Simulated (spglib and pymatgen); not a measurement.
```
TlSiPt5
1.0
    3.97238     0.00000     0.00000
    0.00000     3.97238     0.00000
    0.00000     0.00000     7.22854
Tl Si Pt
1 1 5
Direct
  0.50000   0.50000   0.00000
  0.00000   0.00000   0.50000
  0.00000   0.50000   0.30174
  0.00000   0.50000   0.69826
  0.50000   0.00000   0.30174
  0.50000   0.00000   0.69826
  0.00000   0.00000   0.00000
```

Question: Compute the reciprocal basis b1, b2, b3 (a_i·b_j = 2π δ_ij).

Answer: rows in 1/Å:
```
1.5817  0.0000  0.0000
0.0000  1.5817  0.0000
0.0000  0.0000  0.8692
```

Zone volume 2.175 Å⁻³.

Question: How many irreducible k-points remain of a Γ-centred 6×6×3 mesh, with time reversal?

Answer: 20 of 108.

Coordinates from mp-1025329 of the Materials Project (computed, not measured). By spglib and pymatgen, symprec 0.01 Å.
